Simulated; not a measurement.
Molecule: sum formula ZnNH$_{2}$F (charge 0, singlet). 
Structure (B3LYP-D3(BJ)/def2-TZVP minimum search):
```
N
H 1 1.0128
H 1 1.0128 2 107.63
Zn 1 1.8180 2 114.59 3 128.72
F 4 1.7549 1 175.00 2 117.43
```
Charge 0, spin multiplicity 1.

Parts of the frozen-core correlation energy in def2-TZVPPD (hartree). Frozen orbitals: 11; correlated occupied orbitals by spin: 13 and 13; virtual: 154 and 154. Spin-orbit coupling is left out. No relativistic terms.

```tsv
term	value
reference (HF)	-1932.96240
MP2 opposite-spin	…
MP2 same-spin	…
CCSD correlation	-0.94427
(T)	…
T1 diagnostic	0.017
largest doubles amplitude	0.018
```

**Question.** What belongs in the gaps?

**Answer.** 
- MP2 opposite-spin, value: -0.68137
- MP2 same-spin, value: -0.30651
- (T), value: -0.03108
